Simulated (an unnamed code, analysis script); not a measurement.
**Collinear and non-collinear states of LiCuO2**

Do the moments of LiCuO2 prefer to cant? Several patterns are started on spinors.

Method: PBE with U = 6 eV on Cu d, PAW (JTH files), in the unnamed code.

## Step 1: The structure

Symmetry: P3m1, No. 156, trigonal system. The conventional cell has a = 2.968 Å, b = 2.968 Å, c = 5.090 Å, α = 90.00°, β = 90.00°, γ = 120.00°. Li has 4 O at 1.89 to 2.00 Å nearest. Cu has 6 O at 1.99 to 2.07 Å nearest. O has 3 Li at 2.00 Å and 3 Cu at 2.07 Å nearest. Nearest to O lie 1 Li at 1.89 Å and 3 Cu at 1.99 Å. Farther neighbours and most contacts between anions are not listed.

The cell comes from the Materials Project, a database of computed structures, and the real compound, where it exists, may take another one.

The cell of this run holds 16 atoms, 4 of them with a starting moment; values «a cell» refer to the cell of the run in question.

## Step 2: Starting state

A collinear run comes first: it shows whether moments survive, and how large they are.

The input, input.yaml:

```yaml
crystal:
  lattice:
    - [1.4842307826, -2.5707631255, -5.09045]
    - [1.4842307826, -2.5707631255, 5.09045]
    - [-5.9369231302, 0.0, 0.0]
  atoms:
    - { symbol: Li, position: [0.2017625, 0.7982375, 0.5] }
    - { symbol: Li, position: [0.7017625, 0.2982375, 0.5] }
    - { symbol: Li, position: [0.2017625, 0.7982375, 0.0] }
    - { symbol: Li, position: [0.7017625, 0.2982375, 0.0] }
    - { symbol: Cu, position: [0.152938165, 0.180395165, 0.333333335], spin: 1.0 }
    - { symbol: Cu, position: [0.652938165, 0.680395165, 0.333333335], spin: 1.0 }
    - { symbol: Cu, position: [0.152938165, 0.180395165, 0.833333335], spin: 1.0 }
    - { symbol: Cu, position: [0.652938165, 0.680395165, 0.833333335], spin: 1.0 }
    - { symbol: O, position: [0.933451835, 0.733214835, 0.166666665] }
    - { symbol: O, position: [0.433451835, 0.233214835, 0.166666665] }
    - { symbol: O, position: [0.933451835, 0.733214835, 0.666666665] }
    - { symbol: O, position: [0.433451835, 0.233214835, 0.666666665] }
    - { symbol: O, position: [0.3873475, 0.6126525, 0.5] }
    - { symbol: O, position: [0.8873475, 0.1126525, 0.5] }
    - { symbol: O, position: [0.3873475, 0.6126525, 0.0] }
    - { symbol: O, position: [0.8873475, 0.1126525, 0.0] }
magnetization:
  spin_polarized: true
kpoints:
  mp_grid: { grid: [4, 4, 4] }
hamiltonian:
  xc: pbe
  pseudopotentials: { kind: paw, source: jth }
  hubbard: { sites: [{ species: Cu, l: d, u_eff: 6.0 }] }
scf:
  occupations: { method: cold, width: 0.02 }
  max_iter: 120
  convergence: { dr2_threshold: 1.0e-08 }
```

Launch:

```
$ dft run input.yaml --threads 4 --pin off --max-ram 8192MiB --backend cpu --events-out ev --progress --plain --runs-dir out
```

Numbers of over 12 decimals in the logs are rounded to 6 here.

Log:

```text
Warning: <dir> the checks of this Li dataset prove no rule for summing its radial tables, as where they were carried onto another mesh than they were made on, and Gregory's rule is taken, under which a leading mesh point left out moves its sums only by what lay on the interval it spanned. That does not make them correct, and they differ from Quantum ESPRESSO's on this file; a re-export a fraction of a mesh step off can move them. hamiltonian.pseudopotentials.radial_quadrature: simpson_from_first_knot sums it by `pw.x`'s rule; on a PAW file no value gives `pw.x`'s numbers. What more to know: hamiltonian.pseudopotentials.radial_quadrature, in the input reference
Warning: <dir> the checks of this Cu dataset prove no rule for summing its radial tables, as where they were carried onto another mesh than they were made on, and Gregory's rule is taken, under which a leading mesh point left out moves its sums only by what lay on the interval it spanned. That does not make them correct, and they differ from Quantum ESPRESSO's on this file; a re-export a fraction of a mesh step off can move them. hamiltonian.pseudopotentials.radial_quadrature: simpson_from_first_knot sums it by `pw.x`'s rule; on a PAW file no value gives `pw.x`'s numbers. What more to know: hamiltonian.pseudopotentials.radial_quadrature, in the input reference
Warning: <dir> the checks of this O dataset prove no rule for summing its radial tables, as where they were carried onto another mesh than they were made on, and Gregory's rule is taken, under which a leading mesh point left out moves its sums only by what lay on the interval it spanned. That does not make them correct, and they differ from Quantum ESPRESSO's on this file; a re-export a fraction of a mesh step off can move them. hamiltonian.pseudopotentials.radial_quadrature: simpson_from_first_knot sums it by `pw.x`'s rule; on a PAW file no value gives `pw.x`'s numbers. What more to know: hamiltonian.pseudopotentials.radial_quadrature, in the input reference
Li: projections on atomic orbitals take those of the free atom 1s2 2s1 2p0, of charge +0.00 (hamiltonian.pseudopotentials.projection_atoms); the dataset's partial waves leave at most 8.9e-14 of an orbital's norm unspanned inside its sphere
Cu: projections on atomic orbitals take those of the free atom [Ne] 3s2 3p6 3d10 4s1, of charge +0.00 (hamiltonian.pseudopotentials.projection_atoms); the dataset's partial waves leave at most 9.4e-8 of an orbital's norm unspanned inside its sphere
O: projections on atomic orbitals take those of the free atom [He] 2s2 2p4, of charge +0.00 (hamiltonian.pseudopotentials.projection_atoms); the dataset's partial waves leave at most 4.4e-11 of an orbital's norm unspanned inside its sphere
Engine: dft, aarch64-unknown-linux-gnu
Pseudopotentials: kind: paw
Pseudopotential: Li, paw, valence charge 3, recommended cutoff 1170 eV (normal), Li.paw
Pseudopotential: Cu, paw, valence charge 19, recommended cutoff 1350 eV (normal), Cu.paw
Pseudopotential: O, paw, valence charge 6, recommended cutoff 1380 eV (normal), O.paw
Functional definition: PBE
  parameter kappa = 0.804
  parameter beta = 0.066725
  exchange = pbe_x(kappa = kappa, mu = beta*pi^2/3)
  correlation = pbe_c(beta = beta)
Crystal: 16 atoms, lattice volume = 155.385 Å³
Basis set: ecut = 1380 eV, 18017 PW (Γ)
Bands: 86, of which v1, the nominal top of the filled ones, is band 68 counted from 1 (67 counted from 0)
Symmetry: 8 space group operations
Space group: P3m1 (ITA 156), of the structure as read, at distance tolerance 5.4e-5 Å
Magnetic group: BNS 156.49 (UNI 1279), of the structure as read, at distance tolerance 5.4e-5 Å
k-points: 24 of 64 (time reversal used)
Non-local potential: Li, projectors of the file, l = 0: 3, l = 1: 2
Non-local potential: Cu, projectors of the file, l = 0: 2, l = 1: 2, l = 2: 2
Non-local potential: O, projectors of the file, l = 0: 2, l = 1: 2
PAW form: soft (Blöchl's): semilocal exchange-correlation on the pseudo side does not see the compensation charge
PAW one-centre angular grid: Li, 110 points (default); XC on 64 Gauss nodes
PAW one-centre angular grid: Cu, 590 points (default); XC on 64 Gauss nodes
PAW one-centre angular grid: O, 110 points (default); XC on 64 Gauss nodes
Initial density: superposition of atomic densities (chi_scale 0.1, normalization cell, long waves kept (reshape's long-wave potential 0.16 eV rms))
Starting moments: Σ|m| = 4 μB on 4 of 16 sites
Initial wavefunctions: pseudopotential atomic-orbital guess
Functional: x = pbe(κ = 0.804, μ = 0.219515), c = pbe(β = 0.066725)
SCF iter   1: F=—  HF=-31846.657239 eV  |F-HF|=—  |Δ(HF+E_count)|=         —  Δρ=9.96e-2 (↑5.69e-2 ↓9.96e-2)  dr2=3.09e1  dr2_m=3.30e0  M=0.585 μB ∫|m|=0.724 μB  β_m=0.30  ethr=3.10e-3  ⟨swp⟩=7.5  Hψ=19534  notcnv=0  defer=146
preconditioner: auto → Kerker (q_TF=auto, 2.668 Å⁻¹)  [metal: Δε(μ)=0.002 eV  Ē_g=13.759 eV  σ=0.020 eV  W_gap=0.08  n_scr=46 (ndim 8)  ℏωp=29.2 eV  f_vac=0.000  D(μ)=8.22/eV (n_scr^D=70)]
spin=Collinear: Kerker preconditioning applied to the charge; magnetization (m = ρ↑ − ρ↓) channel mixes plain (no charge-response kernel on spin).
[...]
SCF iter   6: F=—  HF=-31845.307845 eV  |F-HF|=—  |Δ(HF+E_count)|=   2.05e-1  S|Δr|=    0.00e0  Δρ=1.26e-2 (↑3.78e-3 ↓1.26e-2)  dr2=2.04e-1  dr2_m=6.76e-2  M=7.987 μB ∫|m|=8.203 μB  β_m=0.30  ethr=4.92e-4  ⟨swp⟩=2.4  Hψ=7349  notcnv=0  defer=529
SCF iter   7: F=—  HF=-31845.476960 eV  |F-HF|=—  |Δ(HF+E_count)|=   1.69e-1  S|Δr|=   5.84e-9  Δρ=3.16e-3 (↑2.71e-3 ↓3.16e-3)  dr2=2.82e-2  dr2_m=3.13e-3  M=8.000 μB ∫|m|=8.240 μB  β_m=1.00  ethr=1.50e-4  ⟨swp⟩=2.2  Hψ=6249  notcnv=0  defer=529
SCF iter   8: F=—  HF=-31845.624928 eV  |F-HF|=—  |Δ(HF+E_count)|=   1.48e-1  S|Δr|=   5.84e-9  Δρ=4.33e-3 (↑1.70e-3 ↓4.33e-3)  dr2=7.33e-2  dr2_m=3.99e-3  M=8.000 μB ∫|m|=8.263 μB  β_m=1.00  ethr=2.07e-5  ⟨swp⟩=2.8  Hψ=6646  notcnv=0  defer=529
SCF iter   9: F=—  HF=-31845.698020 eV  |F-HF|=—  |Δ(HF+E_count)|=   7.31e-2  S|Δr|=    0.00e0  Δρ=2.01e-3 (↑2.01e-3 ↓1.21e-3)  dr2=1.42e-2  dr2_m=7.12e-4  M=8.000 μB ∫|m|=8.273 μB  β_m=1.00  ethr=2.07e-5  ⟨swp⟩=2.5  Hψ=6482  notcnv=0  defer=521
SCF iter  10: F=—  HF=-31845.741487 eV  |F-HF|=—  |Δ(HF+E_count)|=   4.35e-2  S|Δr|=    0.00e0  Δρ=3.64e-3 (↑8.24e-4 ↓3.64e-3)  dr2=2.22e-2  dr2_m=5.19e-3  M=8.000 μB ∫|m|=8.283 μB  β_m=1.00  ethr=1.04e-5  ⟨swp⟩=2.0  Hψ=6851  notcnv=0  defer=521
[...]
spin-set hold released at iteration 29 (site moments' squared step at or under half its running peak, from the soft ceiling on): the magnetisation degrees of freedom join the quasi-Newton model from the next iteration; the mixer history was flushed
[...]
SCF iter  33: F=—  HF=-31845.772189 eV  |F-HF|=—  |Δ(HF+E_count)|=   7.47e-2  S|Δr|=    0.00e0  Δρ=4.51e-3 (↑4.51e-3 ↓3.36e-3)  dr2=5.98e-3  dr2_m=2.19e-2  M=8.000 μB ∫|m|=8.266 μB  β_m=0.46  ethr=2.66e-6  ⟨swp⟩=2.5  Hψ=7828  notcnv=0  defer=520
SCF iter  34: F=—  HF=-31845.808549 eV  |F-HF|=—  |Δ(HF+E_count)|=   3.64e-2  S|Δr|=    0.00e0  Δρ=3.30e-4 (↑3.30e-4 ↓2.75e-4)  dr2=6.33e-4  dr2_m=1.24e-5  M=8.000 μB ∫|m|=8.293 μB  β_m=0.53  ethr=2.66e-6  ⟨swp⟩=2.5  Hψ=8613  notcnv=0  defer=520
SCF iter  35: F=—  HF=-31845.808529 eV  |F-HF|=—  |Δ(HF+E_count)|=   1.97e-5  S|Δr|=    0.00e0  Δρ=2.01e-4 (↑1.42e-4 ↓2.01e-4)  dr2=2.68e-4  dr2_m=1.68e-5  M=8.000 μB ∫|m|=8.292 μB  β_m=0.63  ethr=4.66e-7  ⟨swp⟩=2.2  Hψ=6107  notcnv=0  defer=520
SCF iter  36: F=—  HF=-31845.808516 eV  |F-HF|=—  |Δ(HF+E_count)|=   1.30e-5  S|Δr|=    0.00e0  Δρ=1.19e-4 (↑8.68e-5 ↓1.19e-4)  dr2=9.08e-5  dr2_m=3.60e-6  M=8.000 μB ∫|m|=8.292 μB  β_m=0.70  ethr=1.97e-7  ⟨swp⟩=2.4  Hψ=4769  notcnv=0  defer=520
SCF iter  37: F=—  HF=-31845.808492 eV  |F-HF|=—  |Δ(HF+E_count)|=   2.41e-5  S|Δr|=    0.00e0  Δρ=6.50e-5 (↑2.97e-5 ↓6.50e-5)  dr2=2.78e-5  dr2_m=1.45e-6  M=8.000 μB ∫|m|=8.292 μB  β_m=0.82  ethr=6.68e-8  ⟨swp⟩=2.5  Hψ=5455  notcnv=0  defer=520
SCF iter  38: F=—  HF=-31845.808490 eV  |F-HF|=—  |Δ(HF+E_count)|=   2.22e-6  S|Δr|=    0.00e0  Δρ=3.06e-5 (↑1.88e-5 ↓3.06e-5)  dr2=5.01e-6  dr2_m=2.59e-7  M=8.000 μB ∫|m|=8.293 μB  β_m=0.91  ethr=2.04e-8  ⟨swp⟩=2.1  Hψ=4746  notcnv=0  defer=520
SCF iter  39: F=—  HF=-31845.808632 eV  |F-HF|=—  |Δ(HF+E_count)|=   1.42e-4  S|Δr|=    0.00e0  Δρ=7.77e-6 (↑5.44e-6 ↓7.77e-6)  dr2=2.73e-7  dr2_m=1.08e-8  M=8.000 μB ∫|m|=8.293 μB  β_m=0.96  ethr=3.68e-9  ⟨swp⟩=2.0  Hψ=5254  notcnv=0  defer=520
SCF iter  40: F=—  HF=-31845.808632 eV  |F-HF|=—  |Δ(HF+E_count)|=   2.45e-7  S|Δr|=    0.00e0  Δρ=6.99e-6 (↑2.60e-6 ↓6.99e-6)  dr2=1.32e-7  dr2_m=1.20e-8  M=8.000 μB ∫|m|=8.293 μB  β_m=0.94  ethr=2.00e-10  ⟨swp⟩=2.0  Hψ=5865  notcnv=0  defer=520
SCF iter  41: F=—  HF=-31845.808632 eV  |F-HF|=—  |Δ(HF+E_count)|=   9.69e-8  S|Δr|=    0.00e0  Δρ=1.35e-5 (↑2.18e-6 ↓1.35e-5)  dr2=3.64e-7  dr2_m=5.09e-8  M=8.000 μB ∫|m|=8.293 μB  β_m=0.63  ethr=9.68e-11  ⟨swp⟩=2.0  Hψ=6872  notcnv=0  defer=520  recentre
SCF iter  42: F=-31845.808632 eV  HF=-31845.808632 eV  |F-HF|=1.13e-9  |Δ(HF+E_count)|=   6.27e-8  S|Δr|=    0.00e0  Δρ=1.82e-6 (↑7.25e-7 ↓1.82e-6)  dr2=7.97e-9  dr2_m=1.38e-9  M=8.000 μB ∫|m|=8.293 μB  ethr=7.35e-12  ⟨swp⟩=2.0  Hψ=13822  notcnv=0
SCF 1 converged in 42 iterations: F = -31845.808632 eV  dr2 = 7.97e-9
  greatest PAW one-centre occupation: 0.999 electrons in one spin orbital (limit 2), on the Cu atom at site 7 (counted from 0), in its partial waves of l = 0
this state was not tested for a lower state beside it, because cold or Methfessel-Paxton smearing, or corrected tetrahedra, fill the levels in a way that the test cannot read (fill_not_monotonic; see scf.lower_state_search)
SCF converged after 42 iterations
Magnetization: 8.0000 μB (72.0000 up, 64.0000 down)
Absolute magnetization: 8.2998 μB (∫|ρ↑−ρ↓|, with the PAW one-centre terms)
Spin contamination: 0.0174 ħ² per cell (⟨S²⟩ above its minimum at these occupations)
Per-site moments (μB) at R_I (Å): [(0.010564, 0.779387), (0.010564, 0.779387), (0.010564, 0.779387), (0.010564, 0.779387), (0.844987, 0.819991), (0.844987, 0.819991), (0.844987, 0.819991), (0.844987, 0.819991), (0.438937, 0.825837), (0.438937, 0.825837), (0.438937, 0.825837), (0.438937, 0.825837), (0.585331, 0.779387), (0.585331, 0.779387), (0.585331, 0.779387), (0.585331, 0.779387)]
Free energy (F): -31845.808632 eV
Harris-Foulkes:  -31845.808632 eV  (|F-HF|=1.13e-9)
Internal energy: -31845.808632 eV  (E = F + TS)
E sigma→0 (E₀):  -31845.808632 eV
Fermi energy:    8.087342 eV
Step filling:    the computed levels leave a gap of 0.4705 eV = 23.5 smearing widths at the electron count; against every level under it full and every level over it empty, smearing changes F+E_penalty+E_count by +1.45e-64 meV and its σ→0 estimate by -1.68e-61 meV
--- Per-component energies (eV) ---
  E_band       = -2406.349071
  E_kinetic    = 2990.846502
  E_local      = -20963.929993  (includes V_loc(G=0)·N_el)
  E_nonlocal   = -4565.974289
  E_hartree    = 8946.315520
  E_xc         = -1008.174766
  E_vxc        = -1306.204389  (∫ρ·V_xc dr)
  E_hubbard    = 5.975446  (on-site DFT+U / exact-exchange correction)
  E_vhub       = -98.654476  (the Hubbard potential's part of the band-sum identity)
  E_paw        = -5099.650018  (= ΣΔE_a)
  E_vpaw       = 3644.947069  (= ΣTr[D̂ρ^β])
  E_aug_tail   = 0.000102  (compensation charges beyond the density's cutoff)
  E_ewald      = -12151.217136
  E_smearing   = 0.000000  (= −TS)
  E_closure    = -0.000000  (closes the sum)
  Σ components = -31845.808632   (vs F -31845.808632, Δ=0.00e0)
Occupation matrices written to <dir>
```

Wall time 6.9 min (4 threads of Arm Neoverse N1, shared host); peak memory 3.9 GiB.

Spin moment in the atom's sphere by atom:

```csv
atom,spin moment in the atom's sphere (μB)
Li1,0.011
Li2,0.011
Li3,0.011
Li4,0.011
Cu5,0.845
Cu6,0.845
Cu7,0.845
Cu8,0.845
O9,0.439
O10,0.439
O11,0.439
O12,0.439
O13,0.585
O14,0.585
O15,0.585
O16,0.585
```

Tables count atoms from 1; parts of the log count from 0.

The run ends ferromagnetic, with a net moment of 8 μB a cell. Only this order was typed.

The runs on spinors take the mesh 3×3×3.

Signs and angles in the names of the patterns follow the order of the magnetic atoms in the input, which need not be their order in space.

In the spinor runs that follow the search for lower states is off.

## Step 3: Start: ferro

The parallel pattern comes first.

Edit input.yaml of step 2 so:

```diff
@@ -10,6 +10,6 @@
     - { symbol: Li, position: [0.7017625, 0.2982375, 0.0] }
-    - { symbol: Cu, position: [0.152938165, 0.180395165, 0.333333335], spin: 1.0 }
-    - { symbol: Cu, position: [0.652938165, 0.680395165, 0.333333335], spin: 1.0 }
-    - { symbol: Cu, position: [0.152938165, 0.180395165, 0.833333335], spin: 1.0 }
-    - { symbol: Cu, position: [0.652938165, 0.680395165, 0.833333335], spin: 1.0 }
+    - { symbol: Cu, position: [0.152938165, 0.180395165, 0.333333335], spin: 0.84, spin_axis: [0.0, 0.0, 1.0] }
+    - { symbol: Cu, position: [0.652938165, 0.680395165, 0.333333335], spin: 0.84, spin_axis: [0.0, 0.0, 1.0] }
+    - { symbol: Cu, position: [0.152938165, 0.180395165, 0.833333335], spin: 0.84, spin_axis: [0.0, 0.0, 1.0] }
+    - { symbol: Cu, position: [0.652938165, 0.680395165, 0.833333335], spin: 0.84, spin_axis: [0.0, 0.0, 1.0] }
     - { symbol: O, position: [0.933451835, 0.733214835, 0.166666665] }
@@ -22,6 +22,4 @@
     - { symbol: O, position: [0.8873475, 0.1126525, 0.0] }
-magnetization:
-  spin_polarized: true
 kpoints:
-  mp_grid: { grid: [4, 4, 4] }
+  mp_grid: { grid: [3, 3, 3] }
 hamiltonian:
@@ -34 +32,6 @@
   convergence: { dr2_threshold: 1.0e-08 }
+  lower_state_search: "off"
+basis:
+  ecutwfc: 1380.0
+magnetization:
+  noncollinear: true
```

Launch:

```
$ dft run input.yaml --threads 2 --pin off --max-ram 4096MiB --backend cpu --events-out ev --progress --plain --runs-dir out
```

Log:

```text
[...]
Crystal: 16 atoms, lattice volume = 155.385 Å³
Basis set: ecut = 1380 eV, 18017 PW (Γ)
Bands: 168, of which v1, the nominal top of the filled ones, is band 136 counted from 1 (135 counted from 0)
Symmetry: 4 space group operations + 4 with time reversal
[...]
k-points: 15 of 27 (time reversal used)
[...]
Starting moments: Σ|m| = 3.36 μB on 4 of 16 sites
[...]
SCF iter   1: F=—  HF=-31846.899832 eV  |F-HF|=—  |Δ(HF+E_count)|=         —  Δρ=1.29e-1  dr2=3.02e1  dr2_m=2.11e0  ethr=3.10e-3  |M|=1.41e0 ∫|m|=1.42e0 μB  |m|>n=0.0e0 m-floor=0.0e0 τ_xc=2.0e-33  β_m=0.30  ⟨swp⟩=6.0  Hψ=9600  notcnv=0  defer=187
[...]
spin=Noncollinear: Kerker preconditioning applied to the charge; magnetization (m_x, m_y, m_z) channels mix plain (no charge-response kernel on spin).
SCF iter   2: F=—  HF=-31844.073108 eV  |F-HF|=—  |Δ(HF+E_count)|=    2.83e0  S|Δr|=    0.00e0  Δρ=4.43e-2  dr2=2.14e0  dr2_m=6.53e-1  ethr=3.10e-3  |M|=4.23e0 ∫|m|=4.23e0 μB  |m|>n=0.0e0 m-floor=0.0e0 τ_xc=2.0e-33  β_m=0.30  ⟨swp⟩=3.0  Hψ=5299  notcnv=0  defer=360
[...]
spin=Noncollinear: Resta preconditioning applied to the charge; magnetization (m_x, m_y, m_z) channels mix plain (no charge-response kernel on spin).
SCF iter   3: F=—  HF=-31844.082401 eV  |F-HF|=—  |Δ(HF+E_count)|=   9.29e-3  S|Δr|=    0.00e0  Δρ=4.11e-2  dr2=8.70e-1  dr2_m=6.01e-1  ethr=1.57e-3  |M|=4.84e0 ∫|m|=4.85e0 μB  |m|>n=0.0e0 m-floor=0.0e0 τ_xc=2.1e-33  β_m=1.00  ⟨swp⟩=2.1  Hψ=3896  notcnv=0  defer=360
[...]
SCF iter  26: F=-31845.807854 eV  HF=-31845.807854 eV  |F-HF|=7.13e-10  |Δ(HF+E_count)|=   2.17e-9  S|Δr|=    0.00e0  Δρ=9.91e-7  dr2=1.66e-9  dr2_m=2.16e-10  ethr=7.35e-12  |M|=8.00e0 ∫|m|=8.29e0 μB  |m|>n=0.0e0 m-floor=0.0e0 τ_xc=7.6e-33  ⟨swp⟩=2.0  Hψ=6229  notcnv=0
SCF 1 converged in 26 iterations: F = -31845.807854 eV  dr2 = 1.66e-9
[...]
SCF converged after 26 iterations
Stability not checked: this state was not tested for a lower state beside it, because cold or Methfessel-Paxton smearing, or corrected tetrahedra, fill the levels in a way that the test cannot read (fill_not_monotonic; see scf.lower_state_search)
Magnetization: |M| = 8.0000 μB,  M = (+0.0000, +0.0000, +8.0000) μB
Absolute magnetization: 8.2989 μB (∫|m|, with the PAW one-centre terms)
Moment direction: held on its axis by an average over the rotations of spin about it
  site 0: m = (+0.0000, +0.0000, +0.0106) μB, |m| = 0.0106 μB  (R = 0.78 Å)
  site 1: m = (+0.0000, +0.0000, +0.0106) μB, |m| = 0.0106 μB  (R = 0.78 Å)
  site 2: m = (+0.0000, +0.0000, +0.0106) μB, |m| = 0.0106 μB  (R = 0.78 Å)
  site 3: m = (+0.0000, +0.0000, +0.0106) μB, |m| = 0.0106 μB  (R = 0.78 Å)
  site 4: m = (+0.0000, +0.0000, +0.8449) μB, |m| = 0.8449 μB  (R = 0.82 Å)
  site 5: m = (+0.0000, +0.0000, +0.8449) μB, |m| = 0.8449 μB  (R = 0.82 Å)
  site 6: m = (+0.0000, +0.0000, +0.8449) μB, |m| = 0.8449 μB  (R = 0.82 Å)
  site 7: m = (+0.0000, +0.0000, +0.8449) μB, |m| = 0.8449 μB  (R = 0.82 Å)
  site 8: m = (+0.0000, +0.0000, +0.4387) μB, |m| = 0.4387 μB  (R = 0.83 Å)
  site 9: m = (+0.0000, +0.0000, +0.4387) μB, |m| = 0.4387 μB  (R = 0.83 Å)
  site 10: m = (+0.0000, +0.0000, +0.4387) μB, |m| = 0.4387 μB  (R = 0.83 Å)
  site 11: m = (+0.0000, +0.0000, +0.4387) μB, |m| = 0.4387 μB  (R = 0.83 Å)
  site 12: m = (+0.0000, +0.0000, +0.5855) μB, |m| = 0.5855 μB  (R = 0.78 Å)
  site 13: m = (+0.0000, +0.0000, +0.5855) μB, |m| = 0.5855 μB  (R = 0.78 Å)
  site 14: m = (+0.0000, +0.0000, +0.5855) μB, |m| = 0.5855 μB  (R = 0.78 Å)
  site 15: m = (+0.0000, +0.0000, +0.5855) μB, |m| = 0.5855 μB  (R = 0.78 Å)
Free energy (F): -31845.807854 eV
[...]
Internal energy: -31845.807854 eV  (E = F + TS)
E sigma→0 (E₀):  -31845.807854 eV
Fermi energy:    8.101576 eV
[...]
--- Hubbard shell moments (per corrected site; Tr N, ν in electrons; μ in μ_B) ---
  shell 0: Tr N=9.2173  μ_S=(+0.0000, -0.0000, +0.7529)  μ_L=(-0.0000, -0.0000, -0.0000)  μ=(-0.0000, -0.0000, +0.7529)  ν=0.0000 along (+0.000, +0.000, +1.000)
[...]
Occupation matrices written to <dir>
```

Elapsed: 15 min, on 2 threads; peak memory 3.8 GiB.

It ends ferromagnetic; the largest site carries 0.845 μB.

Spin moment in the atom's sphere by atom:

```csv
atom,x (μB),y (μB),z (μB),size
Li1,0.000,0.000,0.011,0.011
Li2,0.000,0.000,0.011,0.011
Li3,0.000,0.000,0.011,0.011
Li4,0.000,0.000,0.011,0.011
Cu5,0.000,0.000,0.845,0.845
Cu6,0.000,0.000,0.845,0.845
Cu7,0.000,0.000,0.845,0.845
Cu8,0.000,0.000,0.845,0.845
O9,0.000,0.000,0.439,0.439
O10,0.000,0.000,0.439,0.439
O11,0.000,0.000,0.439,0.439
O12,0.000,0.000,0.439,0.439
O13,0.000,0.000,0.585,0.585
O14,0.000,0.000,0.585,0.585
O15,0.000,0.000,0.585,0.585
O16,0.000,0.000,0.585,0.585
```

(Continued in part 2 of 2.)

[Logs and program files are shortened in this print: banners, set-up blocks, solver, clock and traceback lines can be left out without a mark of their own.]

[Logs are printed without paths, hosts, clocks, repeated set-up lines and the standing remarks that a program may print on its own settings, such as how far it seeks lower states.]

[Hosts, paths, dates, database ids (printed as entryN), source tags and the programs' standing remarks are cut or masked in the printed files.]
